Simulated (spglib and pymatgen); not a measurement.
A powder of Sm₃Hg is tetragonal.

Simulated powder pattern, Co Kα, λ = 1.79026 Å (kinematic, ideal powder, no thermal factors, no anomalous dispersion; the 18 strongest lines at most, above 1 %, up to 2θ = 90°):

```
2θ (°)  I/Imax (%)
------  ----------
24.03          1.7
37.32          100
41.49           19
44.27           31
62.28           24
64.39           11
72.94           15
76.85           26
79.56           12
```

Problem. What lattice and cell parameters give these lines?

Solution. Centring I, a = 4.7516 Å, b = 4.7516 Å, c = 10.1077 Å, α = 90.00°, β = 90.00°, γ = 90.00°. Lines: 24.03° (101), 37.32° (112), 41.49° (004), 44.27° (200), 62.28° (204), 64.39° (220), 72.94° (116), 76.85° (312), 79.56° (224). The structure behind the pattern has space group I4/mmm (No. 139); the lines alone need not fix it.

Coordinates from mp-978795 of the Materials Project (computed, not measured). Analysis: spglib and pymatgen, 0.01 Å.
